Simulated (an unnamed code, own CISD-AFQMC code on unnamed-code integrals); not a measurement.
CHAlN, SMILES `N#[C][AlH-]` (lower singlet) (charge -1, multiplicity 1). This singlet lies 0.84 eV below the relaxed triplet at the level frozen-core CCSD(T)/aug-cc-pVTZ // B3LYP-D3(BJ)/def2-TZVPD (unnamed code).

Cartesian coordinates (Å):
SMILES: N#[C][AlH-]
```xyz
4

N      1.8963    -0.5139     0.7335
C      0.8412    -0.0646     0.5428
Al    -0.9218     0.9963     0.2113
H     -1.8157    -0.4179     0.1256
```
Charge -1, spin multiplicity 1.

Frozen-core correlation energies in aug-cc-pVDZ at a geometry from B3LYP-D3(BJ)/def2-TZVPD, on an HF energy of -334.83417 Ha (<S^2> = 0.00, restricted and unstable towards unrestricted orbitals). Wave-function levels are from the unnamed code, the walk from an own CISD-AFQMC code on the unnamed code integrals (time step 0.005/Ha, trial state from CCSD amplitudes, largest double 0.09).

| level | correlation energy (mHa) |
|---|---|
| MP2 | -357.1 |
| CCSD | -380.5 |
| CCSD(T) | -397.9 |

### Question
What correlation energy does phaseless AFQMC give, and where does it lie among these levels?

### Answer
-398.9 ± 0.4 mHa (one standard error). AFQMC minus each level: MP2 -41.8 mHa, CCSD -18.4 mHa, CCSD(T) -1.0 mHa.
